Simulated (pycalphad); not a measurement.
Source of the numbers: pycalphad with the COST 507 light-alloy database (1999); pressure 1 atm. The database dates from 1999; later assessments differ in places, in temperatures and in the compounds included. Amounts are mole fractions of atoms.

Q: Give the equilibrium state of Ce-4.96Al (at.%) at 560 K.

A: FCC_A1, fraction 0.802, with <0.01 Al at.%; AL_CEND3H, fraction 0.198, with 25.0 Al at.%.

Q: Give the equilibrium state of Ce-4.96Al (at.%) at 520 K.

A: FCC_A1, fraction 0.802, with <0.01 Al at.%; AL_CEND3L, fraction 0.198, with 25.0 Al at.%.

Database names, with the compositions (at.%) that they take in these runs: AL_CEND3H: Ce 75 Al 25; AL_CEND3L: Ce 75 Al 25. FCC_A1 is fcc.
